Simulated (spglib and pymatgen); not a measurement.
# InBiSe3 structure problem

```yaml
crystal:
  lattice:
    - [2.06028, 1.18951, 9.97720]
    - [-2.06028, 1.18951, 9.97720]
    - [0.00000, -2.37901, 9.97720]
  atoms:
    - { symbol: In, position: [0.39834, 0.39834, 0.39834] }
    - { symbol: Bi, position: [0.60429, 0.60429, 0.60429] }
    - { symbol: Se, position: [0.77522, 0.77522, 0.77522] }
    - { symbol: Se, position: [0.21784, 0.21784, 0.21784] }
    - { symbol: Se, position: [0.00430, 0.00430, 0.00430] }
```

Write the same structure as an XYZ file.


```xyz
5
Lattice="2.0603 1.1895 9.9772 -2.0603 1.1895 9.9772 0.0000 -2.3790 9.9772" Properties=species:S:1:pos:R:3 pbc="T T T"
In     0.0000     0.0000    11.9229
Bi     0.0000     0.0000    18.0874
Se     0.0000     0.0000    23.2037
Se     0.0000     0.0000     6.5202
Se     0.0000     0.0000     0.1286
```

Structure: Materials Project mp-1223842, relaxed with DFT. Worked out with spglib and pymatgen to 0.01 Å.
